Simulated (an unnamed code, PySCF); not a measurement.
Gas-phase reaction in SMILES: FC(F)(F)CCl + 4 C (CH4) -> CC (C2H6) [ethane] + CCl (CH3Cl) [chloromethane] + 3 CF (CH3F) [fluoromethane]
Each molecule is optimised on its own at B3LYP-D3(BJ)/def2-TZVP (unnamed code), one conformer each, not searched for the lowest. Frequencies are from the unnamed code or PySCF.

Wanted: bond separation energy (enthalpy at 298 K, with B3LYP-D3(BJ) rigid-rotor harmonic-oscillator terms), in eV. Valence correlation only, unless marked. No spin-orbit coupling. Non-relativistic. CBS(X,Y): correlation extrapolated as X^-3; Hartree-Fock from the larger set. [CCSD(T)-MP2]/basis is that difference in the basis named.

RI-MP2/CBS(cc-pV(T+d)Z,cc-pV(Q+d)Z)+[CCSD(T)-MP2]/cc-pV(T+d)Z (unnamed code) gives 1.79 eV.

Problem. Another calculation gave 1.74 eV. Which level was it?
(A) HSE06/def2-TZVPD (unnamed code)
(B) r2SCAN0/def2-TZVPD (unnamed code)
(C) SVWN5/def2-TZVPD (unnamed code)
(D) TPSSh/def2-TZVPD (PySCF)

Solution. A, HSE06/def2-TZVPD (unnamed code). The others give 2.09 (SVWN5), 1.92 (r2SCAN0), 1.52 (TPSSh) eV.
